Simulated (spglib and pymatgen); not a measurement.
# LiCoPO4 in Pc

Space group Pc (No. 7); a = 8.658 Å, b = 5.113 Å, c = 8.492 Å, α = 90.00°, β = 107.85°, γ = 90.00°

```tsv
atom	site	symmetry	x	y	z
Li	2a	1	0.0141	0.3237	0.3896
Li	2a	1	0.5044	0.1825	0.7541
Co	2a	1	0.7522	0.1797	0.5156
Co	2a	1	0.2584	0.3197	0.1490
P	2a	1	0.1349	0.1871	0.7654
P	2a	1	0.6310	0.3112	0.1420
O	2a	1	0.1086	0.6822	0.4204
O	2a	1	0.6543	0.1757	0.9870
O	2a	1	0.1607	0.1121	0.2941
O	2a	1	0.2856	0.6902	0.2292
O	2a	1	0.7810	0.2520	0.2939
O	2a	1	0.4810	0.1949	0.1823
O	2a	1	0.6085	0.6104	0.1106
O	2a	1	0.9865	0.2477	0.6130
```

Task: Do the factor-group analysis of the Γ-point phonons.

Result: Point group m, 28 atoms in the primitive cell, 84 modes. Γ = 42A' + 42A''. Acoustic: 2A' + A''. IR active: 40A' + 41A''. Raman active: 40A' + 41A''. Silent: none. (Labels as in phonopy's character tables, standard setting.)

Coordinates from mp-758022 of the Materials Project (computed, not measured). By spglib and pymatgen, symprec 0.01 Å.
